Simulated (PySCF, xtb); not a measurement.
Series HO-SiH2-X, proton removed: substituent effects on one reactive site. Gas-phase values, no solvent. One relaxed conformer stands for each flexible species; it need not be the lowest. The site is fixed along the series; a substituent can offer a better one. Strings in code marks are SMILES.

Quantity: gas-phase deprotonation enthalpy at 298 K, in kcal/mol. Enthalpy corrections at 298 K come from GFN2-xTB frequencies (xtb). Levels without diffuse functions put anions too high.

Level 1: CAM-B3LYP-D3(BJ)/def2-TZVPD (PySCF)
Level 2: PBE-D3(BJ)/def2-TZVPD // CAM-B3LYP-D3(BJ)/def2-TZVPD (PySCF)
Level 3: B3LYP/6-311+G** // CAM-B3LYP-D3(BJ)/def2-TZVPD (PySCF)
Level 4: M06-2X/6-31G* // CAM-B3LYP-D3(BJ)/def2-TZVPD (PySCF)

```tsv
species	level 1	level 2	level 3	level 4
X = mercapto, proton removed: `[O-][SiH2]S` (O–Si–S–H torsion 180°)	348.8	346.2	349.3	353.8
X = cyanomethyl, proton removed: `N#CC[SiH2][O-]`	342.7	339.7	343.2	349.8
X = fluoro, proton removed: `[O-][SiH2]F`	348.1	345.5	347.6	357.4
X = propynyl, proton removed: `[O-][SiH2]C#CC`	354.5	351.7	355.5	360.9
X = borono, proton removed: `[O-][SiH2]B(O)O`	350.0	345.9	352.2	357.0
X = methyl, proton removed: `C[SiH2][O-]`	357.7	354.8	358.8	365.7
X = H, proton removed: `[SiH3][O-]`	355.0	352.0	356.7	364.2
X = chloro, proton removed: `[O-][SiH2]Cl`	343.8	341.2	343.2	347.5
X = ethynyl, proton removed: `C(#C)[SiH2][O-]`	350.7	347.8	351.6	357.7
X = silyl, proton removed: `[O-][SiH2][SiH3]`	348.7	344.9	349.7	355.0
X = cyano, proton removed: `[SiH2](C#N)[O-]`	337.4	335.2	338.5	343.9
X = hydroxy, proton removed: `[O-][SiH2]O` (O–Si–O–H torsion 180°)	356.1	352.8	356.7	365.9
```
